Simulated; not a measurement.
# C (diamond structure), cut as (110) film, 9 layers, monohydride, C18H4: gap against strain

Computed with PBE (plane waves to 420 eV, PAW).

Model cells with vacuum, atoms relaxed in the symmetry of the start, in-plane lattice strained and held; no spin polarisation, no spin-orbit coupling. All 7 runs at hand. Cells whose bonds changed on relaxing and cells without a resolved gap are not counted.

| strain ε (%) | Kohn-Sham gap (eV) | fit | residual |
|---|---|---|---|
| -4.0 | 1.610 | 1.610 | 0.000 |
| -2.0 | 1.868 | 1.865 | 0.003 |
| -1.0 | 1.967 | 1.971 | -0.004 |
| 0.0 | 2.062 | 2.063 | -0.001 |
| 1.0 | 2.142 | 2.140 | 0.002 |
| 4.0 | 2.287 | 2.287 | 0.000 |

Least squares on these 6 rows with a + b·ε + c·ε² gives a = 2.063, b = 0.08461, c = -0.007108; the standard error (residuals over rows less coefficients) is 0.0031 eV. It is the least of the forms tried; the others: a + b·ε, 0.0604 eV.

Q: One run of the series is withheld: strain ε (%) 2.0. What does the fit predict for it, and what does the run give?

A: The fit gives 2.203 eV; the run gives 2.204 eV. The fit is low by 0.001 eV, a miss in the last digit.
